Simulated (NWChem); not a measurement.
# CH$_{4}$O$_{4}$Si; SMILES O=CO[SiH](O)O

```xyz
10

O     -0.4863     2.1341    -0.2945
C      0.6559     1.7584    -0.0759
O      1.0365     0.5149     0.2169
Si    -0.0331    -0.8611     0.3978
O     -1.5522    -0.3435     0.0086
O      0.5153    -2.0838    -0.5744
H      1.5334     2.4528    -0.1019
H      0.1807    -1.3256     1.7900
H     -1.5330     0.6376    -0.1467
H      0.2411    -2.0339    -1.5075
```
Atoms are numbered in this order, from 1.

All runs: NWChem. Pople sets run with spherical d functions. Medium grid unless said otherwise, to which SCAN and Minnesota functionals are sensitive. Structure relaxed at the PBE-D3(BJ)/def2-SVP level. Hybrids' shares of exact exchange are those that their runs print; pure functionals count as 0. The functionals differ in more than this share.

| row | share of exact exchange | highest occupied level (eV) |
|---|---|---|
| PBE/6-31G* | 0.00 | -6.90 |
| MN15-L/6-31G* | 0.00 | -7.66 |
| B3LYP/6-31G* | 0.20 | -8.34 |
| PBE0/6-31G* | 0.25 | withheld |
| MN15/6-31G* | 0.44 | -9.52 |
| M05-2X/6-31G* | 0.56 | -10.40 |

Fit a straight line of the last column on the one before it, predict the withheld value, and compare with the run.


1. Means of the 5 shown rows: x = 0.240, y = -8.564. Slope Σ(x − x̄)(y − ȳ)/Σ(x − x̄)² = -1.404/0.2592 = -5.417; intercept -7.264.
2. The shown rows scatter about the line by 0.251 (root mean square); the largest residual is -0.40, at MN15-L/6-31G*.
3. At x = 0.25 (PBE0/6-31G*; inside the shown range) the line gives -8.62.
4. The run gives -8.66, -0.04 from the line, 0.2 times the scatter.
